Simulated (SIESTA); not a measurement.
SIESTA 5.4.2, DFT, PBE, numerical atomic orbitals DZP, PseudoDojo PBE standard norm-conserving (rewritten from UPF to PSML): K2H6Pt, long cell, atoms displaced (from the phase in space group 225, mp-643279) (H30K10Pt5), 45 atoms. Basis and mesh were picked for this test and aren't claimed converged.

| Property | Value |
|---|---|
| cell | 5.74, 5.74, 28.71 Å; 60, 60, 60° |
| distance to the nearest atom | 1.57 to 2.86 Å |
| task | scf |
| k mesh | 4×4×1 |
| PAO.BasisSize | DZP |
| PAO.EnergyShift | 0.01 Ry |
| MeshCutoff | 300 Ry |
| ElectronicTemperature | 300 K |
| MaxSCFIterations | 200 |
| SCF.DM.Tolerance | 0.0001 |
| Diag.ParallelOverK | true |
| SolutionMethod | diagon (default) |
| Diag.Algorithm | Divide-and-Conquer (default) |
| SCF.H.Tolerance | 0.001 eV (default) |
| k-points | 11 |
| basis orbitals | 335 |
| electrons | 210 |
| real-space mesh | 50×50×250 |

Settings of this run: SCF.Mixer.Method = Pulay, SCF.Mixer.Weight = 0.01, SCF.Mixer.History = 6, SCF.Mixer.Variant = stable, SCF.Mix = Hamiltonian, SCF.Mixer.Restart = 0, SCF.Mix.First = true; 2 ranks.

```
iteration   FreeEng (eV)     dDmax  dHmax (eV)
---------  -------------  --------  ----------
1          -26324.141432  1.557607   28.827972
2          -26332.506700  0.015080   27.561837
3          -26421.954500  0.338057    4.085915
4          -26418.231046  0.260677    8.662236
5          -26422.699242  0.080971    5.761806
6          -26426.032697  0.127048    1.365881
7          -26426.037085  0.000460    1.345965
8          -26426.238937  0.045640    0.114477
9          -26426.238498  0.000962    0.154836
10         -26426.240111  0.002200    0.058010
11         -26426.240272  0.000813    0.035392
12         -26426.240365  0.001214    0.017154
13         -26426.240374  0.000220    0.002696
14         -26426.240374  0.000027    0.002773
15         -26426.240376  0.000108    0.003045
16         -26426.240376  0.000054    0.003237
17         -26426.240377  0.000079    0.003145
18         -26426.240377  0.000023    0.002757
19         -26426.240379  0.000053    0.001712
20         -26426.240379  0.000003    0.001687
21         -26426.240380  0.000076    0.000372
```

It converged after 21 SCF iterations.

The cycle is slow. Which setting should be changed?

One answer among several that fit: SCF.Mixer.Weight = 0.25 (10 SCF iterations) or SCF.Mixer.Weight = 0.5 (10 SCF iterations) or SCF.Mixer.Weight = 0.8 (10 SCF iterations) or SCF.Mixer.Weight = 0.35 (10 SCF iterations), all else kept. The other changes of this size gave: SCF.Mixer.Weight = 0.15 (12); SCF.Mixer.Weight = 0.05 (14). The first change moves the result by: energy equal as printed, forces (largest component) 0.046 meV/Å, pressure equal as printed. Counts are of single runs.
